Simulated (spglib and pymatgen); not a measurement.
## EuSi$_{2}$Ni$_{9}$ in I4₁/amd

Space group I4₁/amd, origin choice 1 (No. 141); a = b = 9.801 Å, c = 6.203 Å, α = β = γ = 90.00°

```tsv
atom	site	symmetry	x	y	z
Eu	4b	-4m2	0.0000	0.0000	0.5000
Si	8c	.2/m.	0.0000	0.2500	0.1250
Ni	4a	-4m2	0.0000	0.0000	0.0000
Ni	32i	1	0.2039	0.1242	0.1876
```

Problem. Do the factor-group analysis of the Γ-point phonons.

Solution. Point group 4/mmm, 24 atoms in the primitive cell, 72 modes. Γ = 3A1g + 3A2g + 5B1g + 3B2g + 8Eg + 4A1u + 7A2u + 4B1u + 5B2u + 11Eu. Acoustic: A2u + Eu. IR active: 6A2u + 10Eu. Raman active: 3A1g + 5B1g + 3B2g + 8Eg. Silent: 3A2g + 4A1u + 4B1u + 5B2u. (Labels as in phonopy's character tables, standard setting.)

Structure: Materials Project mp-1190872, relaxed with DFT. By spglib and pymatgen, symprec 0.01 Å.
